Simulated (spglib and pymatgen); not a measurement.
Space group P2₁/c (No. 14); a = 5.4698 Å, b = 14.2049 Å, c = 7.3802 Å, α = 90.00°, β = 129.90°, γ = 90.00°

```tsv
atom	site	symmetry	x	y	z
Cu	2a	-1	0.0000	0.0000	0.0000
Cu	4e	1	0.3776	0.5962	0.0108
H	4e	1	0.0689	0.0580	0.3600
Mo	4e	1	0.4211	0.3461	0.3781
O	4e	1	0.4547	0.2224	0.4364
O	4e	1	0.4472	0.0916	0.0984
O	4e	1	0.0387	0.3721	0.0911
O	4e	1	0.2618	0.8872	0.1185
O	4e	1	0.2088	0.0269	0.3376
```

How many optical modes are there at Γ, of which symmetry, and which show in IR and Raman spectra?

Point group 2/m, 34 atoms in the primitive cell, 102 modes. Γ = 24Ag + 24Bg + 27Au + 27Bu. Acoustic: Au + 2Bu. IR active: 26Au + 25Bu. Raman active: 24Ag + 24Bg. Silent: none. (Labels as in phonopy's character tables, standard setting.)

The structure is the DFT-relaxed one (GGA, GGA+U or r2SCAN) of Materials Project entry mp-696778. By spglib and pymatgen, symprec 0.01 Å.
